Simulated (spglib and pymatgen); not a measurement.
## NdCu4Pd in R3m

```cif
data_Cu12Nd3Pd3
_chemical_formula_sum 'Nd3 Cu12 Pd3'
_space_group_name_H-M_alt 'R3m :H'
_space_group_IT_number 160
_space_group_name_Hall 'R 3 -2"'
_cell_length_a 4.95968
_cell_length_b 4.95968
_cell_length_c 13.13384
_cell_angle_alpha 90.000
_cell_angle_beta 90.000
_cell_angle_gamma 120.000
loop_
_atom_site_label
_atom_site_type_symbol
_atom_site_symmetry_multiplicity
_atom_site_Wyckoff_symbol
_atom_site_fract_x
_atom_site_fract_y
_atom_site_fract_z
_atom_site_occupancy
Nd1 Nd 3 a 0.00000 0.00000 0.99976 1
Cu1 Cu 9 b 0.00123 0.50061 0.13223 1
Cu2 Cu 3 a 0.00000 0.00000 0.22493 1
Pd1 Pd 3 a 0.00000 0.00000 0.62863 1
```

Q: Decompose the zone-centre vibrations into irreducible representations and say which are IR or Raman active.

A: Point group 3m, 6 atoms in the primitive cell, 18 modes. Γ = 5A1 + A2 + 6E. Acoustic: A1 + E. IR active: 4A1 + 5E. Raman active: 4A1 + 5E. Silent: A2. (Labels as in phonopy's character tables, standard setting.)

Q: Which tensor components does the point group allow?

A: 
| Item | Value |
|---|---|
| Point group | 3m |
| Centre of inversion | no |
| Chiral (Sohncke) group | no |
| Spontaneous polarisation | allowed, components z |
| Dielectric tensor | 2 independent; non-zero ε11, ε22, ε33 |
| Piezoelectric tensor | 4 independent; non-zero d15, d16, d21, d22, d24, d31, d32, d33 |
| Elastic tensor | 6 independent; non-zero C11, C12, C13, C14, C22, C23, C24, C33, C44, C55, C56, C66 |

(Cartesian frame: a along x, b in the xy plane; Voigt indices.)

Structure: Materials Project mp-1220178, relaxed with DFT. By spglib and pymatgen, symprec 0.01 Å.
